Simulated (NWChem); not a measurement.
System meant: C3H6Se; SMILES C=C[Se]C

Input file for NWChem:

```
start job
memory heap 200 mb stack 900 mb global 1100 mb
geometry units angstroms noautosym nocenter noautoz
  C     -0.108347    -2.414917     0.100238
  C     -0.582995    -1.198227    -0.176896
  Se     0.452079     0.384607    -0.149381
  C     -1.004385     1.648081     0.083695
  H      0.921425    -2.580641     0.430252
  H     -0.747942    -3.295353    -0.006532
  H     -1.621599    -1.058954    -0.498948
  H     -1.742081     1.537225    -0.722885
  H     -0.563591     2.652417     0.026255
  H     -1.484483     1.518857     1.062467
end
basis spherical
  * library def2-svp
end
dft
  xc m06-l
  iterations 150
end
property
  shielding
end
task dft property
```

End of the output:

```
 Vector   32  Occ=0.000000D+00  E= 4.886157D-02
              MO Center= -9.3D-02, -1.7D-01, -6.9D-02, r^2= 4.4D+00
   Bfn.  Coefficient  Atom+Function         Bfn.  Coefficient  Atom+Function
  ----- ------------  ---------------      ----- ------------  ---------------
    43     -0.997926   3 Se px               33      0.986141   3 Se s
    17     -0.747211   2 C  s                63     -0.560237   4 C  s
    22     -0.520665   2 C  py               81     -0.488127   6 H  s
    32      0.424548   3 Se s                21     -0.409927   2 C  px
    44     -0.411824   3 Se py               68      0.394877   4 C  py

 center of mass
 --------------
 x =   0.15699107 y =   0.08647947 z =  -0.17827215

 moments of inertia (a.u.)
 ------------------
         589.853181465661          -0.932021558275          12.135882983005
          -0.932021558275         159.467537412292           9.663648504998
          12.135882983005           9.663648504998         725.272064779176

     Multipole analysis of the density
     ---------------------------------

     L   x y z        total         alpha         beta         nuclear
     -   - - -        -----         -----         ----         -------
     0   0 0 0     -0.000000    -29.000000    -29.000000     58.000000

     1   1 0 0     -0.462913     -0.191822     -0.191822     -0.079268
     1   0 1 0      0.222598      0.054786      0.054786      0.113026
     1   0 0 1      0.030320      4.499596      4.499596     -8.968872

     2   2 0 0    -26.859020    -57.541847    -57.541847     88.224674
     2   1 1 0     -0.659437      4.816933      4.816933    -10.293304
     2   1 0 1      0.528510      2.708844      2.708844     -4.889178
     2   0 2 0    -25.275973   -182.759153   -182.759153    340.242333
     2   0 1 1      0.076951      2.350228      2.350228     -4.623506
     2   0 0 2    -30.012238    -20.603698    -20.603698     11.195159

          -----------------------------------------
          Chemical Shielding Tensors (GIAO, in ppm)
          -----------------------------------------

 ------------------------------------------------------------------------
  xm06: d2 not coded                    0
 ------------------------------------------------------------------------
 ------------------------------------------------------------------------
  current input line :
    25: task dft property
 ------------------------------------------------------------------------
 ------------------------------------------------------------------------
 This error has not yet been assigned to a category
 ------------------------------------------------------------------------
 For more information see the NWChem manual at https://nwchemgit.github.io

0: xm06: d2 not coded:Received an Error in Communication
```

### Question
Find the fault in this run and fix the input.

### Answer
The program stopped with an error. Cause: this functional's second derivatives, which shieldings need, aren't coded here; the fix takes a hybrid GGA instead. This input runs:
```
start job
memory heap 200 mb stack 900 mb global 1100 mb
geometry units angstroms noautosym nocenter noautoz
  C     -0.108347    -2.414917     0.100238
  C     -0.582995    -1.198227    -0.176896
  Se     0.452079     0.384607    -0.149381
  C     -1.004385     1.648081     0.083695
  H      0.921425    -2.580641     0.430252
  H     -0.747942    -3.295353    -0.006532
  H     -1.621599    -1.058954    -0.498948
  H     -1.742081     1.537225    -0.722885
  H     -0.563591     2.652417     0.026255
  H     -1.484483     1.518857     1.062467
end
basis spherical
  C library def2-svp
  Se library def2-svp
  H library def2-svp
end
dft
  xc pbe0
  iterations 150
end
property
  shielding
end
task dft property
```
It converges to -2518.63843 Ha (PBE0/def2-SVP, GIAO).
